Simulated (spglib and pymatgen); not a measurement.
Space group I4/mmm (No. 139); a = b = 3.5819 Å, c = 6.8851 Å, α = β = γ = 90.00°

```json
[
 {"atom": "Zn", "site": "2a", "symmetry": "4/mmm", "x": "0.0000", "y": "0.0000", "z": "0.0000"},
 {"atom": "Ni", "site": "4d", "symmetry": "-4m2", "x": "0.0000", "y": "0.5000", "z": "0.2500"},
 {"atom": "Ni", "site": "2b", "symmetry": "4/mmm", "x": "0.0000", "y": "0.0000", "z": "0.5000"}
]
```

Which lines does a powder of this crystal give with neutron radiation (λ = 1.5401 Å)?

Simulated powder pattern, neutron, λ = 1.5401 Å (kinematic, ideal powder, no thermal factors, coherent scattering alone; the 30 strongest lines at most, above 1 %, up to 2θ = 90°):

```tsv
2θ (°)	d (Å)	I/Imax (%)	hkl
25.85	3.443	1.1	(002)
28.05	3.178	3.7	(101)
35.40	2.533	1.2	(110)
44.35	2.040	100	(112)
46.97	1.932	1.4	(103)
50.93	1.791	40	(200)
53.15	1.721	18	(004)
57.98	1.589	1.0	(202)
59.15	1.560	2.0	(211)
71.78	1.314	1.5	(213)
74.90	1.266	22	(220)
76.70	1.241	44	(204)
```

The structure is the DFT-relaxed one (GGA, GGA+U or r2SCAN) of Materials Project entry mp-971804. Worked out with spglib and pymatgen to 0.01 Å.
